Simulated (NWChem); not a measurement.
Molecule: C$_{2}$H$_{5}$FOSi; SMILES [C@H](F)(C=O)[SiH3]

```xyz
10

O      0.7801     2.0322    -0.0526
C     -0.2039     1.3781     0.2130
C     -0.5015     0.0285    -0.3986
F     -1.7387    -0.4231     0.0799
Si     0.8362    -1.2796     0.0588
H     -0.9648     1.7140     0.9518
H     -0.5662     0.1380    -1.4902
H      0.3663    -2.5976    -0.4347
H      0.9687    -1.3113     1.5361
H      2.1290    -0.9185    -0.5709
```
Atoms are numbered in this order, from 1.

Computed with NWChem. Medium grid unless said otherwise, to which SCAN and Minnesota functionals are sensitive. Coordinates come from a B3LYP/6-31G* (spherical d) optimisation. Total energies of different functionals are on different scales.

```
level                                  energy (Ha)  highest occupied level (eV)  orbital gap (eV)  dipole (D)
-------------------------------------  -----------  ---------------------------  ----------------  ----------
PBE/def2-TZVP                            -543.4335                        -6.27              3.79        1.32
B3LYP/def2-TZVP                          -543.8888                        -7.66              6.03        1.36
PBE0/def2-TZVP                           -543.4660                        -7.87              6.52        1.35
LDA (Slater exchange, VWN5)/def2-TZVP    -540.8027                        -6.41              3.66        1.38
M06-2X/def2-TZVP                         -543.7363                        -9.43              9.15        1.41
BLYP/def2-TZVP                           -543.8071                        -6.21              3.84        1.33
```
